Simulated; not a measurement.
Some atoms of an NVE trajectory of MgSe (rock salt), cell Mg32Se32, with the crystal as the starting point [in the run: it stayed crystalline; mean temperature 291 K (target 300 K); density 4.00 g/cm³, volume +5 % from the start crystal's]; time step 2.0 fs, velocity Verlet. All values below come from PBE, large-core Se (plane waves, PAW). On the run's last frame a denser k-mesh moved the forces by 0.029 eV/Å rms, the static pressure by -0.34 GPa and the free energy by -30 meV/atom, which is about how far such values are converged.

```
atom  mass (u)                 x y z (Å)                      v (Å/fs)               F (eV/Å)
----  --------  ------------------------  ----------------------------  ---------------------
Mg2     24.305   0.06326 2.69727 2.88457    0.002822 0.002306 0.002708   0.2725 0.0459 0.0307
Se5     78.971   2.73133 0.01027 0.10769   0.000937 0.001012 -0.000798  0.0377 0.0311 -0.0988
Se13    78.971  2.82935 -0.19609 5.57881   -0.001967 0.000596 0.000969  -0.0026 0.2256 0.2749
Se24    78.971  -0.01892 8.22868 0.00907  -0.000545 -0.000464 0.001933   0.0045 0.4520 0.1586
Mg43    24.305  8.41879 -0.11535 8.45042   0.002750 0.000135 -0.002838  -0.1628 0.1527 0.0001
Se55    78.971   5.47030 5.35665 2.79009   -0.002888 0.000670 0.002130   0.4028 0.5062 0.2719
```

### Question
Give their positions one step later.

### Answer
x' = x + vΔt + FΔt²/(2m), with 1 eV/(Å·u) = 0.0096485 Å/fs².
| atom | x' y' z' (Å) |
|---|---|
| Mg2 | 0.06912 2.70192 2.89001 |
| Se5 | 2.73321 0.01231 0.10607 |
| Se13 | 2.82542 -0.19484 5.58081 |
| Se24 | -0.02001 8.22786 0.01298 |
| Mg43 | 8.42416 -0.11496 8.44475 |
| Se55 | 5.46462 5.35812 2.79441 |
